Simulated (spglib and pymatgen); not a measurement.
LuCrB4 in Pbam

```cif
data_B16Cr4Lu4
_chemical_formula_sum 'Lu4 Cr4 B16'
_space_group_name_H-M_alt 'Pbam'
_space_group_IT_number 55
_space_group_name_Hall '-P 2 2ab'
_cell_length_a 5.87043
_cell_length_b 11.34506
_cell_length_c 3.39353
_cell_angle_alpha 90.000
_cell_angle_beta 90.000
_cell_angle_gamma 90.000
loop_
_atom_site_label
_atom_site_type_symbol
_atom_site_symmetry_multiplicity
_atom_site_Wyckoff_symbol
_atom_site_fract_x
_atom_site_fract_y
_atom_site_fract_z
_atom_site_occupancy
Lu1 Lu 4 g 0.12583 0.15075 0.00000 1
Cr1 Cr 4 g 0.12358 0.42012 0.00000 1
B1 B 4 h 0.28358 0.31519 0.50000 1
B2 B 4 h 0.36496 0.46736 0.50000 1
B3 B 4 h 0.38574 0.04721 0.50000 1
B4 B 4 h 0.47606 0.19259 0.50000 1
```

Problem. Decompose the zone-centre vibrations into irreducible representations and say which are IR or Raman active.

Solution. Point group mmm, 24 atoms in the primitive cell, 72 modes. Γ = 12Ag + 12B1g + 6B2g + 6B3g + 6Au + 6B1u + 12B2u + 12B3u. Acoustic: B1u + B2u + B3u. IR active: 5B1u + 11B2u + 11B3u. Raman active: 12Ag + 12B1g + 6B2g + 6B3g. Silent: 6Au. (Labels as in phonopy's character tables, standard setting.)

Coordinates from mp-1190663 of the Materials Project (computed, not measured). (spglib and pymatgen; tolerance 0.01 Å.)
